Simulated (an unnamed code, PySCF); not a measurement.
Gas-phase reaction in SMILES: CC(C)=O [propan-2-one] + H+ -> CC(C)=[OH+]
Structures are relaxed separately at B3LYP-D3(BJ)/def2-TZVP in the unnamed code.
Geometry of the first species:
```xyz
10

O      0.0064     0.0008     1.3943
C      0.0009     0.0001     0.1856
C     -0.0052     1.2854    -0.6124
C     -0.0004    -1.2861    -0.6109
H      0.0027     2.1413     0.0581
H     -0.0022    -2.1412     0.0607
H     -0.8899     1.3263    -1.2530
H      0.8653     1.3241    -1.2721
H      0.8783    -1.3278    -1.2596
H     -0.8769    -1.3256    -1.2626
```
Charge 0, spin multiplicity 1.

Quantity: proton affinity (electronic energy difference), positive where the reaction releases energy, in kcal/mol. Cores are frozen in the correlated levels unless marked. Spin-orbit coupling is left out. Non-relativistic. CBS(X,Y): correlation extrapolated as X^-3; Hartree-Fock from the larger set. [CCSD(T)-MP2]/basis is that difference in the basis named.

| level | program | proton affinity (kcal/mol) |
|---|---|---|
| HF-D3(BJ)/def2-TZVPD | PySCF + dftd3 | 210.6 |
| PBE-D3(BJ)/def2-TZVPD | unnamed code + dftd3 | 203.0 |

Predict the RI-MP2/CBS(cc-pVTZ,cc-pVQZ)+[CCSD(T)-MP2]/cc-pVTZ result (unnamed code).

201.4 kcal/mol
